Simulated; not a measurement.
Input and output of a self-consistent single point for a (100) slab of TiC (cut from a parent of space group no. 225; 8 atoms in the cell) (unnamed code).

Method: PBE (plane waves, PAW; the unnamed code).

The change in words: vacuum of 4 angstrom (first run: 14 Å). Reference geometry:
```
CELL_PARAMETERS angstrom
      3.05259     0.00000     0.00000
     -3.05259     3.05259     0.00000
      0.00000     0.00000    20.47550
ATOMIC_POSITIONS crystal
  C  0.00000 0.00000 0.34187
  C  0.00000 0.50000 0.44729
  C  0.00000 0.00000 0.55271
  C  0.00000 0.50000 0.65813
  Ti 0.00000 0.00000 0.44729
  Ti 0.00000 0.50000 0.34187
  Ti 0.00000 0.00000 0.65813
  Ti 0.00000 0.50000 0.55271
```

Reference input (self-consistent single point, DFT, PBE, plane waves, default PAW files): basis.ecutwfc = 420 eV; kpoints.mp_grid.grid = 12 12 1; hamiltonian.xc = pbe; hamiltonian.pseudopotentials = {kind: paw} (the program's default PAW files); scf.occupations.method = fermi_dirac; scf.occupations.width = 0.1 eV. This run's input differs from it in these lines:

Input for the unnamed code:
```diff
@@ -5,12 +5,12 @@
     - [-3.05258700, 3.05258700, 0.00000000]
-    - [0.00000000, 0.00000000, 20.47549800]
+    - [0.00000000, 0.00000000, 10.47549900]
   atoms:
-    - { symbol: C, position: [0.00000000, 0.00000000, 0.34187200] }
-    - { symbol: C, position: [0.00000000, 0.50000000, 0.44729100] }
-    - { symbol: C, position: [0.00000000, 0.00000000, 0.55270900] }
-    - { symbol: C, position: [0.00000000, 0.50000000, 0.65812800] }
-    - { symbol: Ti, position: [0.00000000, 0.00000000, 0.44729100] }
-    - { symbol: Ti, position: [0.00000000, 0.50000000, 0.34187200] }
-    - { symbol: Ti, position: [0.00000000, 0.00000000, 0.65812800] }
-    - { symbol: Ti, position: [0.00000000, 0.50000000, 0.55270900] }
+    - { symbol: C, position: [0.00000000, 0.00000000, 0.19092200] }
+    - { symbol: C, position: [0.00000000, 0.50000000, 0.39697500] }
+    - { symbol: C, position: [0.00000000, 0.00000000, 0.60302500] }
+    - { symbol: C, position: [0.00000000, 0.50000000, 0.80907800] }
+    - { symbol: Ti, position: [0.00000000, 0.00000000, 0.39697500] }
+    - { symbol: Ti, position: [0.00000000, 0.50000000, 0.19092200] }
+    - { symbol: Ti, position: [0.00000000, 0.00000000, 0.80907800] }
+    - { symbol: Ti, position: [0.00000000, 0.50000000, 0.60302500] }
 basis:
```

Output, abridged:

```
SCF iter   1: F=—  HF=-11007.080982 eV  |F-HF|=—  |Δ(HF+E_count)|=         —  Δρ=4.20e-3  dr2=4.39e-2  ethr=1.77e-3  ⟨swp⟩=4.1  Hψ=4348  notcnv=0
all-band conjugate gradients solve this SCF's bands
preconditioner: auto → LDOS
SCF iter   2: F=—  HF=-11007.085377 eV  |F-HF|=—  |Δ(HF+E_count)|=   4.40e-3  Δρ=5.41e-3  dr2=7.17e-2  ethr=6.85e-5  ⟨swp⟩=2.1  Hψ=1955  notcnv=0
SCF iter   3: F=—  HF=-11007.078328 eV  |F-HF|=—  |Δ(HF+E_count)|=   7.05e-3  Δρ=1.22e-3  dr2=2.31e-3  ethr=6.85e-5  ⟨swp⟩=2.0  Hψ=1685  notcnv=0
SCF iter   4: F=—  HF=-11007.078043 eV  |F-HF|=—  |Δ(HF+E_count)|=   2.85e-4  Δρ=3.72e-4  dr2=1.99e-4  ethr=3.61e-6  ⟨swp⟩=2.0  Hψ=1528  notcnv=0
SCF iter   5: F=—  HF=-11007.078012 eV  |F-HF|=—  |Δ(HF+E_count)|=   3.08e-5  Δρ=4.67e-5  dr2=1.98e-6  ethr=3.11e-7  ⟨swp⟩=2.0  Hψ=1519  notcnv=0
SCF iter   6: F=—  HF=-11007.078028 eV  |F-HF|=—  |Δ(HF+E_count)|=   1.53e-5  Δρ=1.43e-5  dr2=2.36e-7  ethr=3.09e-9  ⟨swp⟩=2.1  Hψ=1911  notcnv=0
SCF iter   7: F=-11007.078028 eV  HF=-11007.078028 eV  |F-HF|=1.75e-9  |Δ(HF+E_count)|=   1.03e-7  Δρ=4.59e-6  dr2=2.22e-8  ethr=1.56e-10  ⟨swp⟩=6.2  Hψ=4082  notcnv=0
SCF 1 converged in 7 iterations: F = -11007.078028 eV  dr2 = 2.22e-8
Free energy (F): -11007.078028 eV
Internal energy: -11007.027255 eV  (E = F + TS)
E sigma→0 (E₀):  -11007.052641 eV
Entropy (-TS):   -0.050773 eV (-6.347 meV/atom)
Fermi energy:    11.582162 eV
--- Forces (eV/Å), atoms counted from 1 ---
  atom   1  C      0.00000000     0.00000000    -1.18012693
  atom   2  C      0.00000000     0.00000000    -0.52023884
  atom   3  C      0.00000000     0.00000000     0.52023884
  atom   4  C      0.00000000     0.00000000     1.18012693
  atom   5  Ti     0.00000000     0.00000000     0.20882102
  atom   6  Ti     0.00000000     0.00000000     1.25865340
  atom   7  Ti     0.00000000     0.00000000    -1.25865340
  atom   8  Ti     0.00000000     0.00000000    -0.20882102
--- Stress (GPa, compression-positive) ---
       -4.685059       0.000000       0.000000
        0.000000      -4.685059       0.000000
        0.000000       0.000000      -3.244376
  P = ⅓ Tr σ = -4.2048 GPa (-42.048 kbar)
  The stress holds the Pulay correction. Without it, at fixed plane waves, as pw.x and ABINIT print it: P = -4.4251 GPa
```

The run converged in 7 iterations. Against the reference run the free energy goes down by 4.4 meV/atom and the largest force goes from 1.342 to 1.259 eV/Å.

The starting cell has typed, rounded lattice constants, without a prior relaxation at this level. The slab is cut from that crystal, and its faces are unrelaxed. Its lattice was rescaled by up to half a per cent. Spin polarisation is off. Forces in this geometry exceed 1 eV/Å.
